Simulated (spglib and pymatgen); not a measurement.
DyNiB4 in I4/mmm

Space group I4/mmm (No. 139); a = b = 7.5370 Å, c = 8.5225 Å, α = β = γ = 90.00°

```tsv
atom	site	symmetry	x	y	z
Dy	4e	4mm	0.0000	0.0000	0.2025
Dy	4d	-4m2	0.0000	0.5000	0.2500
Ni	8j	m2m.	0.0000	0.2285	0.5000
B	16l	m..	0.1114	0.2752	0.0000
B	16m	..m	0.2670	0.2670	0.1528
```

Decompose the zone-centre vibrations into irreducible representations and say which are IR or Raman active.

Point group 4/mmm, 24 atoms in the primitive cell, 72 modes. Γ = 6A1g + 4A2g + 5B1g + 5B2g + 8Eg + 2A1u + 6A2u + 3B1u + 3B2u + 11Eu. Acoustic: A2u + Eu. IR active: 5A2u + 10Eu. Raman active: 6A1g + 5B1g + 5B2g + 8Eg. Silent: 4A2g + 2A1u + 3B1u + 3B2u. (Labels as in phonopy's character tables, standard setting.)

Can this crystal be polar, piezoelectric or chiral, and how many independent tensor components has it?


```
Item                                                                                   Result
------------------------  -------------------------------------------------------------------
Point group                                                                             4/mmm
Centre of inversion                                                                       yes
Chiral (Sohncke) group                                                                     no
Spontaneous polarisation                                                            forbidden
Dielectric tensor                                       2 independent; non-zero ε11, ε22, ε33
Piezoelectric tensor                                                                 all zero
Elastic tensor            6 independent; non-zero C11, C12, C13, C22, C23, C33, C44, C55, C66
```

(Cartesian frame: a along x, b in the xy plane; Voigt indices.)

Structure: Materials Project mp-1190599, relaxed with DFT. (spglib and pymatgen; tolerance 0.01 Å.)
